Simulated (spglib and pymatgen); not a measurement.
Yb(GeRh)$_{2}$ in I4/mmm

Space group I4/mmm (No. 139); a = b = 4.1670 Å, c = 10.3836 Å, α = β = γ = 90.00°

```tsv
atom	site	symmetry	x	y	z
Yb	2a	4/mmm	0.0000	0.0000	0.0000
Ge	4e	4mm	0.0000	0.0000	0.3755
Rh	4d	-4m2	0.0000	0.5000	0.2500
```

**Question.** Generate every atomic position in the conventional cell.

**Answer.** 10 atoms, in fractional coordinates:

```csv
atom,x,y,z
Yb,0.0000,0.0000,0.0000
Yb,0.5000,0.5000,0.5000
Ge,0.0000,0.0000,0.3755
Ge,0.0000,0.0000,0.6245
Ge,0.5000,0.5000,0.1245
Ge,0.5000,0.5000,0.8755
Rh,0.0000,0.5000,0.2500
Rh,0.0000,0.5000,0.7500
Rh,0.5000,0.0000,0.2500
Rh,0.5000,0.0000,0.7500
```

Coordinates from mp-567427 of the Materials Project (computed, not measured). By spglib and pymatgen, symprec 0.01 Å.
